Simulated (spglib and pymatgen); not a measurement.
**PrNdAl6 in P-6m2**

Space group P-6m2 (No. 187); a = b = 6.544 Å, c = 4.599 Å, α = β = 90.00°, γ = 120.00°

```tsv
atom	site	symmetry	x	y	z
Pr	1a	-6m2	0.0000	0.0000	0.0000
Nd	1d	-6m2	0.3333	0.6667	0.5000
Al	3k	mm2	0.3899	0.1950	0.5000
Al	3j	mm2	0.5277	0.0554	0.0000
```

Question: Do the factor-group analysis of the Γ-point phonons.

Answer: Point group -6m2, 8 atoms in the primitive cell, 24 modes. Γ = 2A1' + 2A2' + 6E' + 4A2'' + 2E''. Acoustic: E' + A2''. IR active: 5E' + 3A2''. Raman active: 2A1' + 5E' + 2E''. Silent: 2A2'. (Labels as in phonopy's character tables, standard setting.)

Coordinates from mp-1219721 of the Materials Project (computed, not measured). (spglib and pymatgen; tolerance 0.01 Å.)
